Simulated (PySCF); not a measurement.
difluoro(methoxymethyl)borane (C2H5BF2O), SMILES COCB(F)F.

Geometry: r2SCAN-D4/def2-SVP. One conformer was computed; it need not be the lowest.

Computed with PBE/def2-TZVP in PySCF.

Isolated molecule, no solvent.

Computed frontier levels, gap, dipole moment and polarisability:
The highest occupied level is -6.20 eV and the lowest empty level is -0.81 eV. The orbital gap is 5.39 eV and the dipole moment comes out as 2.22 D. The quadrupole, principal values (traceless, Buckingham form, about the centre of nuclear charge) is -3.58, 1.10, 2.47 D·Å and the mean static polarisability comes out as 45.1 bohr³ (6.68 Å³). The polarisability, principal values comes out as 38.2, 43.5, 53.4 bohr³.
